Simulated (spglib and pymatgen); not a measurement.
**KNb₄Ag(PS₁₀)₂: a form to analyse**

Space group P1 (No. 1); a = 7.2538 Å, b = 7.3265 Å, c = 13.0349 Å, α = 89.92°, β = 76.46°, γ = 89.33°

```json
[
 {"atom": "K", "site": "1a", "symmetry": "1", "x": "0.5841", "y": "0.4987", "z": "0.4097"},
 {"atom": "Nb", "site": "1a", "symmetry": "1", "x": "0.0017", "y": "0.0673", "z": "0.8954"},
 {"atom": "Nb", "site": "1a", "symmetry": "1", "x": "0.9964", "y": "0.9358", "z": "0.1047"},
 {"atom": "Nb", "site": "1a", "symmetry": "1", "x": "0.0009", "y": "0.0650", "z": "0.6060"},
 {"atom": "Nb", "site": "1a", "symmetry": "1", "x": "0.9988", "y": "0.9330", "z": "0.3969"},
 {"atom": "Ag", "site": "1a", "symmetry": "1", "x": "0.5091", "y": "0.5009", "z": "0.9983"},
 {"atom": "P", "site": "1a", "symmetry": "1", "x": "0.7906", "y": "0.3852", "z": "0.7771"},
 {"atom": "P", "site": "1a", "symmetry": "1", "x": "0.2044", "y": "0.6167", "z": "0.2213"},
 {"atom": "S", "site": "1a", "symmetry": "1", "x": "0.2494", "y": "0.1081", "z": "0.7178"},
 {"atom": "S", "site": "1a", "symmetry": "1", "x": "0.7482", "y": "0.8959", "z": "0.2830"},
 {"atom": "S", "site": "1a", "symmetry": "1", "x": "0.7429", "y": "0.1051", "z": "0.7840"},
 {"atom": "S", "site": "1a", "symmetry": "1", "x": "0.2559", "y": "0.8947", "z": "0.2168"},
 {"atom": "S", "site": "1a", "symmetry": "1", "x": "0.7191", "y": "0.0825", "z": "0.0499"},
 {"atom": "S", "site": "1a", "symmetry": "1", "x": "0.2789", "y": "0.9199", "z": "0.9510"},
 {"atom": "S", "site": "1a", "symmetry": "1", "x": "0.1261", "y": "0.8579", "z": "0.7347"},
 {"atom": "S", "site": "1a", "symmetry": "1", "x": "0.8743", "y": "0.1445", "z": "0.2686"},
 {"atom": "S", "site": "1a", "symmetry": "1", "x": "0.7833", "y": "0.8272", "z": "0.9913"},
 {"atom": "S", "site": "1a", "symmetry": "1", "x": "0.2151", "y": "0.1754", "z": "0.0091"},
 {"atom": "S", "site": "1a", "symmetry": "1", "x": "0.5565", "y": "0.5397", "z": "0.8077"},
 {"atom": "S", "site": "1a", "symmetry": "1", "x": "0.4392", "y": "0.4600", "z": "0.1897"},
 {"atom": "S", "site": "1a", "symmetry": "1", "x": "0.9516", "y": "0.4171", "z": "0.8851"},
 {"atom": "S", "site": "1a", "symmetry": "1", "x": "0.0414", "y": "0.5841", "z": "0.1156"},
 {"atom": "S", "site": "1a", "symmetry": "1", "x": "0.7788", "y": "0.8247", "z": "0.5663"},
 {"atom": "S", "site": "1a", "symmetry": "1", "x": "0.2222", "y": "0.1693", "z": "0.4360"},
 {"atom": "S", "site": "1a", "symmetry": "1", "x": "0.7226", "y": "0.0813", "z": "0.5230"},
 {"atom": "S", "site": "1a", "symmetry": "1", "x": "0.2761", "y": "0.9128", "z": "0.4807"},
 {"atom": "S", "site": "1a", "symmetry": "1", "x": "0.9445", "y": "0.4162", "z": "0.6252"},
 {"atom": "S", "site": "1a", "symmetry": "1", "x": "0.0566", "y": "0.5806", "z": "0.3747"}
]
```

Q: List the spots of the zero-order Laue zone for the beam along [011].

A: one of each Friedel pair, out to 0.47 1/Å (kinematic intensities, thin crystal, no double diffraction; above 0.5 % of the strongest):

| hkl | g (1/Å) | d (Å) | I (%) |
|---|---|---|---|
| 100 | 0.142 | 7.052 | 100 |
| 0 1 -1 | 0.158 | 6.346 | 41 |
| 1 -1 1 | 0.200 | 4.991 | 2.6 |
| 1 1 -1 | 0.223 | 4.484 | 21 |
| 200 | 0.284 | 3.526 | 1.8 |
| 2 -1 1 | 0.309 | 3.233 | 1.2 |
| 0 2 -2 | 0.315 | 3.173 | 2.3 |
| 1 -2 2 | 0.331 | 3.017 | 1.5 |
| 2 1 -1 | 0.339 | 2.951 | 13 |
| 1 2 -2 | 0.359 | 2.784 | 2.5 |
| 2 -2 2 | 0.401 | 2.495 | 20 |
| 300 | 0.425 | 2.351 | 8.1 |
| 3 -1 1 | 0.438 | 2.285 | 3.3 |
| 2 2 -2 | 0.446 | 2.242 | 1.6 |
| 3 1 -1 | 0.469 | 2.131 | 10 |
| 0 3 -3 | 0.473 | 2.115 | 29 |

Structure: Materials Project mp-1223407, relaxed with DFT. Analysis: spglib and pymatgen, 0.01 Å.
